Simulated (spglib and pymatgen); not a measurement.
Film: TbP, Fm-3m (No. 225), a = b = c = 5.6965 Å, α = β = γ = 90.00°.

Substrate: Pt, Fm-3m (No. 225), a = b = c = 3.9432 Å, α = β = γ = 90.00°; face (001).

**Question.** How well do low-index faces of TbP match Pt (001)? Give a small common cell within about 3 % in length and 1 % in angle.

**Answer.** This is not unique; one that fits is lattice matching after Zur and McGill, cells up to 250 Å², about 3 % in length and 1 % in angle, strain as put on the film; geometry alone, chemistry at the interface ignored.

| film face | film meshes | substrate meshes | area (Å²) | side 1 (Å) | side 2 (Å) | angle (°) | strain 1 (%) | strain 2 (%) |
|---|---|---|---|---|---|---|---|---|
| (001) | 1 | 2 | 15.5 | 3.94 | 3.94 | 90.0 | -2.1 | -2.1 |
| (110) | 7 | 20 | 155.5 | 3.94 | 39.43 | 90.0 | -2.1 | -1.1 |
| (111) | 5 | 9 | 70.0 | 3.94 | 17.85 | 83.7 | -2.1 | +1.7 |
| (211) | 2 | 10 | 77.7 | 3.94 | 19.72 | 90.0 | -2.1 | -0.1 |

Pt: The structure is the DFT-relaxed one (GGA, GGA+U or r2SCAN) of Materials Project entry mp-126.

Coordinates from mp-645 of the Materials Project (computed, not measured). (spglib and pymatgen; tolerance 0.01 Å.)
